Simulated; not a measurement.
Species: sum formula WOCl2, charge 0, multiplicity 3. The spin state was set by rule; other spins were not relaxed. 
Geometry from a B3LYP-D3(BJ)/def2-TZVP optimisation:
```
W
O 1 1.6881
Cl 1 2.2896 2 119.28
Cl 1 2.2896 2 119.28 3 -180.00
```
Charge 0, spin multiplicity 3.

Basis-set convergence of Hartree-Fock and MP2 correlation energies (hartree) with the program. Cores are frozen in the correlated levels unless marked. Open shells are spin-unrestricted. No spin-orbit coupling. Frozen are the shells of the preceding noble gas and the d and f shells that filled before the atom's block. Past Kr the def2 sets carry scalar-relativistic core potentials.

The UHF reference is spin-contaminated (<S^2> 0.12 over the pure value in the largest basis). 

```json
[
 {"basis": "def2-SVPD", "functions": "112", "E(HF)": "-1060.05350", "E(corr, MP2)": "-0.64566"},
 {"basis": "def2-TZVPPD", "functions": "201", "E(HF)": "[?]", "E(corr, MP2)": "[?]"}
]
```

Some entries are withheld; supply them.


- def2-TZVPPD, E(HF): -1060.47307
- def2-TZVPPD, E(corr, MP2): -0.80600
